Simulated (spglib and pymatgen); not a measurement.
```yaml
crystal:
  lattice:
    - [-4.36270, 4.36270, 2.53802]
    - [4.36270, -4.36270, 2.53802]
    - [4.36270, 4.36270, -2.53802]
  atoms:
    - { symbol: Ho, position: [0.00000, 0.00000, 0.00000] }
    - { symbol: Al, position: [0.00000, 0.34826, 0.34826] }
    - { symbol: Al, position: [0.00000, 0.65174, 0.65174] }
    - { symbol: Al, position: [0.34826, 0.00000, 0.34826] }
    - { symbol: Al, position: [0.65174, 0.00000, 0.65174] }
    - { symbol: Al, position: [0.50000, 0.28130, 0.78130] }
    - { symbol: Al, position: [0.50000, 0.71870, 0.21870] }
    - { symbol: Al, position: [0.28130, 0.50000, 0.78130] }
    - { symbol: Al, position: [0.71870, 0.50000, 0.21870] }
    - { symbol: Cu, position: [0.00000, 0.00000, 0.50000] }
    - { symbol: Cu, position: [0.00000, 0.50000, 0.00000] }
    - { symbol: Cu, position: [0.50000, 0.50000, 0.50000] }
    - { symbol: Cu, position: [0.50000, 0.00000, 0.00000] }
```

Compute the reciprocal basis b1, b2, b3 (a_i·b_j = 2π δ_ij).

rows in 1/Å:
```
0.0000  0.7201  1.2378
0.7201  0.0000  1.2378
0.7201  0.7201  0.0000
```

Zone volume 1.284 Å⁻³.

How many irreducible k-points remain of a Γ-centred 8×8×8 mesh, with time reversal?

59 of 512.

The structure is the DFT-relaxed one (GGA, GGA+U or r2SCAN) of Materials Project entry mp-1104954. (spglib and pymatgen; tolerance 0.01 Å.)
